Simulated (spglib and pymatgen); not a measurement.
Space group Pm-3m (No. 221); a = 4.1788 Å, b = 4.1788 Å, c = 4.1788 Å, α = 90.00°, β = 90.00°, γ = 90.00°

```
atom  site  symmetry       x       y       z
----  ----  --------  ------  ------  ------
Ba      1a      m-3m  0.0000  0.0000  0.0000
Hg      1b      m-3m  0.5000  0.5000  0.5000
```

In a 2×2×2 supercell of the conventional cell, repeated periodically, the Ba atom at (0.0000, 0.0000, 0.0000) of the first cell is replaced by Sc; no atom relaxes.

Task: Which space group has the crystal after this change?

Result: Cubic, point group m-3m (order 48, from 48), Pearson symbol cP16. Geometry alone; nothing is said of energy. Sites in one of the equivalent settings:

Space group Pm-3m (No. 221); a = b = c = 8.358 Å, α = β = γ = 90.00°

```json
[
 {"atom": "Sc", "site": "1a", "symmetry": "m-3m", "x": "0.0000", "y": "0.0000", "z": "0.0000"},
 {"atom": "Ba", "site": "3d", "symmetry": "4/mm.m", "x": "0.0000", "y": "0.0000", "z": "0.5000"},
 {"atom": "Ba", "site": "3c", "symmetry": "4/mm.m", "x": "0.0000", "y": "0.5000", "z": "0.5000"},
 {"atom": "Ba", "site": "1b", "symmetry": "m-3m", "x": "0.5000", "y": "0.5000", "z": "0.5000"},
 {"atom": "Hg", "site": "8g", "symmetry": ".3m", "x": "0.2500", "y": "0.2500", "z": "0.2500"}
]
```

The structure is the DFT-relaxed one (GGA, GGA+U or r2SCAN) of Materials Project entry mp-2197. Analysis: spglib and pymatgen, 0.01 Å.
